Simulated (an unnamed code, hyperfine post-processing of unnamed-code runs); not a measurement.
# From spin density to shift: 31P in Li2CrP2O7

A spin-polarised calculation (DFT, PBEsol+U, plane-wave PAW, default files (PAW set soft_2), collinear spin, scalar-relativistic; the unnamed code) with all Cr moments parallel (S = 2 each) puts a spin density ρ↑ − ρ↓ of 0.1669 e/Å³, counted along the moments, at one P nucleus (2 Cr through links of 130 to 134° (2)). Take g = 2, spin-only moments and Θ = 0 K (a pure Curie law); γ/2π of 31P is 17.2515 MHz/T.

**Task.** Find the contact field, the hyperfine constant and the contact shift at 298 K and 360 K, supposing that the crystal is a paramagnet with these local moments at both.

1. A spin density ρ_s carries a moment density μB ρ_s, and the contact field is B_c = (2μ₀/3) μB ρ_s. For 1 e/Å³ that is 7.769 T, so B_c = 1.297 T.

2. With H = A S·I summed over the ions, A = γB_c/(2πS) = 17.2515 × 1.297 / 2 = 11.2 MHz.

3. In a field B0 the paramagnet reaches only a fraction of saturation, M/M_sat = g μB (S + 1) B0 / [3 k_B (T − Θ)]. At 298 K this is 4.5081e-03 per tesla, or 1.06 % at 2.35 T.

4. The shift is that fraction of B_c over B0, so B0 drops out: δ = 1.297 × 4.5081e-03 × 10⁶ = 5850 ppm at 298 K.

5. At 360 K it scales by (298 − Θ)/(360 − Θ) = 0.828, to 4840 ppm.

6. The sign says that the spin at the nucleus is parallel to the Cr moments, as where half-filled orbitals delocalise onto the site. Over this level and the 2 others of the session's ladder with the same moment and an open gap (any hybrids aside), the field runs from 1.30 to 1.58 T. Orbital and pseudocontact parts are not included.

Wall times in the study that this comes from, which may hold more runs than are used here (unnamed code, Li2CrP2O7, 24 atoms), all on 4 threads of Arm Neoverse V1, shared host:

| run | level | k-mesh | cutoff | runs | wall time |
| --- | --- | --- | --- | --- | --- |
| relaxation of atoms and fields at the nuclei | PBEsol+U, spin-polarised | 4×3×2 | 420 eV | 1 | 3 min |
| SCF and fields at the nuclei | PBEsol+U, spin-polarised | 4×3×3 | 420 eV | 4 | 49 to 72 s each |
| SCF and fields at the nuclei | r2SCAN, spin-polarised | 4×3×3 | 500 eV | 1 | 2.1 min |
| SCF and fields at the nuclei (altered settings) | PBEsol+U, spin-polarised | 3×2×2 | 420 eV | 1 | 25 s |

[Hosts, paths, dates, database ids (printed as entryN), source tags and the programs' standing remarks are cut or masked in the printed files.]
